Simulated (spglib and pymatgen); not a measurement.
## Dy2HfS5 structure problem

Space group Pnma (No. 62); a = 11.501 Å, b = 7.718 Å, c = 7.237 Å, α = β = γ = 90.00°

| atom | site | symmetry | x | y | z |
|---|---|---|---|---|---|
| Dy | 8d | 1 | 0.1786 | 0.0025 | 0.9771 |
| Hf | 4c | .m. | 0.0056 | 0.7500 | 0.4248 |
| S | 8d | 1 | 0.0929 | 0.0358 | 0.3390 |
| S | 4c | .m. | 0.3187 | 0.2500 | 0.1663 |
| S | 4c | .m. | 0.0034 | 0.7500 | 0.0530 |
| S | 4c | .m. | 0.2072 | 0.2500 | 0.6884 |

Primitive lattice vectors (Å):
```
11.5013   0.0000   0.0000
 0.0000   7.7178   0.0000
 0.0000   0.0000   7.2373
```

Task: Give the reciprocal lattice vectors (with 2π) and the volume of the Brillouin zone.

Result: rows in 1/Å:
```
0.5463  0.0000  0.0000
0.0000  0.8141  0.0000
0.0000  0.0000  0.8682
```

Zone volume 0.3861 Å⁻³.

Task: Reduce the Γ-centred 4×6×6 Monkhorst–Pack mesh by symmetry and time reversal: how many points are left?

Result: 48 of 144.

Coordinates from mp-1198001 of the Materials Project (computed, not measured). (spglib and pymatgen; tolerance 0.01 Å.)
